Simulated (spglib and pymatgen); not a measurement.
**PrAlH6: one structure**

An unreduced description of a crystal follows.

```yaml
crystal:
  lattice:
    - [-3.89116, -3.83114, -1.16724]
    - [0.00499, -3.88708, -5.16701]
    - [-3.53527, -4.10013, 3.08107]
  atoms:
    - { symbol: Al, position: [0.71809, 0.42648, 0.10383] }
    - { symbol: H, position: [0.42830, 0.07138, 0.45516] }
    - { symbol: H, position: [0.07320, 0.07138, 0.04229] }
    - { symbol: H, position: [0.36299, 0.78159, 0.16537] }
    - { symbol: H, position: [0.00788, 0.78159, 0.75250] }
    - { symbol: H, position: [0.36299, 0.42648, 0.16537] }
    - { symbol: H, position: [0.07320, 0.42648, 0.04229] }
    - { symbol: Pr, position: [0.71809, 0.42648, 0.60383] }
```

### Question
What is the symmetry of this crystal? Give space group, standard cell and sites.

### Answer
Trigonal, point group -3m, Pearson symbol hR8; the primitive cell holds 8 atoms. Sites, in one of the equivalent choices of origin:

Space group R-3m, hexagonal axes (No. 166); a = b = 6.4659 Å, c = 6.2291 Å, α = β = 90.00°, γ = 120.00°

| atom | site | symmetry | x | y | z |
|---|---|---|---|---|---|
| Pr | 3b | -3m | 0.0000 | 0.0000 | 0.5000 |
| Al | 3a | -3m | 0.0000 | 0.0000 | 0.0000 |
| H | 18h | .m | 0.1184 | 0.2367 | 0.1752 |

The structure is the DFT-relaxed one (GGA, GGA+U or r2SCAN) of Materials Project entry mp-1079627. (spglib and pymatgen; tolerance 0.01 Å.)
